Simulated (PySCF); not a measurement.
Gas-phase reaction: 2 H2SiNH + 2 H → 2 NH + Si2H6

Energies from PySCF, thermal terms from the rigid-rotor harmonic-oscillator model, ideal gas at 1 bar. † marks an energy on the PBE0/def2-TZVP geometry and frequencies; other levels use their own. MP2 and CCSD(T) freeze the core. 6-31G* has spherical d functions here. Open shells (unrestricted): H (multiplicity 2), NH (multiplicity 3); the rest are closed-shell singlets. B3LYP is the form with VWN-RPA correlation. H2SiNH: computed as isolated molecules; such fragments, hydroxides, amides, oligomers or adducts are transient or little studied in the gas. MP2 isn't extrapolated to the basis-set limit; its ΔH°(298 K) is 31.5 kJ in def2-SVP and 84.5 kJ in def2-TZVPP. CCSD(T) isn't extrapolated to the basis-set limit; its ΔH°(298 K) is -48.5 kJ in def2-SVP and -10.3 kJ in def2-TZVPP. The harmonic model lacks anharmonicity and excited electronic states, which grow with temperature; levels with a mode under 35 cm⁻¹ are left out. Internal rotation in Si2H6 is treated as a harmonic vibration of one conformer, which makes the entropy rough. Warning, large T1 diagnostic: H2SiNH (CCSD(T)/def2-SVP†).

```
level                ΔE electronic, kJ  ΔH°(298 K), kJ  ΔS°(298 K), J/K  ΔG°(600 K), kJ
-------------------  -----------------  --------------  ---------------  --------------
B3LYP/6-31G*                       -54             -43              -85               9
B3LYP/def2-TZVP†                    -9               1              -85              53
CCSD(T)/def2-SVP†                  -59             -49              -85               3
CCSD(T)/def2-TZVPP†                -21             -10              -85              41
MP2/def2-SVP†                       21              32              -85              83
PBE/def2-SVP                        40              50              -84             101
PBE/def2-TZVP†                      55              65              -85             117
PBE0/def2-QZVP†                    -11               0              -85              51
r2SCAN/def2-TZVP†                  -15              -4              -85              47
ωB97M-V/def2-TZVP†                   6              17              -85              68
ωB97X-V/def2-TZVP†                 -19              -8              -85              43
```
ΔH° is lowest at CCSD(T)/def2-SVP† and highest at PBE/def2-TZVP†. No reference value is set beside these.
